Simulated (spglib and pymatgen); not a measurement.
NaVCdO4: one structure

```cif
data_Cd4Na4O16V4
_chemical_formula_sum 'Na4 V4 Cd4 O16'
_space_group_name_H-M_alt 'Cmcm'
_space_group_IT_number 63
_space_group_name_Hall '-C 2c 2'
_cell_length_a 5.82502
_cell_length_b 9.14482
_cell_length_c 7.03359
_cell_angle_alpha 90.000
_cell_angle_beta 90.000
_cell_angle_gamma 90.000
loop_
_atom_site_label
_atom_site_type_symbol
_atom_site_symmetry_multiplicity
_atom_site_Wyckoff_symbol
_atom_site_fract_x
_atom_site_fract_y
_atom_site_fract_z
_atom_site_occupancy
Na1 Na 4 c 0.00000 0.68182 0.25000 1
V1 V 4 c 0.00000 0.35050 0.25000 1
Cd1 Cd 4 a 0.00000 0.00000 0.00000 1
O1 O 8 g 0.24231 0.46378 0.25000 1
O2 O 8 f 0.00000 0.24257 0.05482 1
```

Q: With the formal charges Na +1, V +5, Cd +2, O -2, give the electrostatic site potentials and the Ewald energy per formula unit.

A: Ewald energy -265.94 eV per NaVCdO4 (-25659 kJ/mol). Potentials: Na (4c) -12.27 V, V (4c) -52.85 V, Cd (4a) -23.77 V, O (8g) 26.00 V, O (8f) 25.96 V (zero of potential: the cell average). This is the point-charge term alone, without repulsion, polarisation or covalency.

The structure is the DFT-relaxed one (GGA, GGA+U or r2SCAN) of Materials Project entry mp-19449. Worked out with spglib and pymatgen to 0.01 Å.
